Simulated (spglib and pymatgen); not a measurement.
## Y$_{10}$Cd$_{3}$Pd: a form to analyse

Space group P6₃/mmc (No. 194); a = 9.7701 Å, b = 9.7701 Å, c = 9.7975 Å, α = 90.00°, β = 90.00°, γ = 120.00°

```
atom  site  symmetry       x       y       z
----  ----  --------  ------  ------  ------
Y      12k       .m.  0.4146  0.2073  0.0595
Y       6h       mm2  0.0866  0.5433  0.2500
Y       2a      -3m.  0.0000  0.0000  0.0000
Cd      6h       mm2  0.1158  0.2317  0.2500
Pd      2d      -6m2  0.6667  0.3333  0.2500
```

**Question.** List the spots of the zero-order Laue zone for the beam along [210].

**Answer.** one of each Friedel pair, out to 0.65 1/Å (kinematic intensities, thin crystal, no double diffraction; above 0.5 % of the strongest):

```
hkl      g (1/Å)  d (Å)  I (%)
-------  -------  -----  -----
002        0.204  4.899    4.3
1 -2 0     0.205  4.885    0.6
004        0.408  2.449    100
2 -4 0     0.409  2.443     38
1 -2 4     0.457  2.190    2.3
1 -2 -4    0.457  2.190    2.3
2 -4 4     0.578  1.730    8.2
2 -4 -4    0.578  1.730    8.2
006        0.612  1.633     62
3 -6 0     0.614  1.628     93
3 -6 2     0.647  1.545    3.9
3 -6 -2    0.647  1.545    3.9
```

Structure: Materials Project mp-1192597, relaxed with DFT. (spglib and pymatgen; tolerance 0.01 Å.)
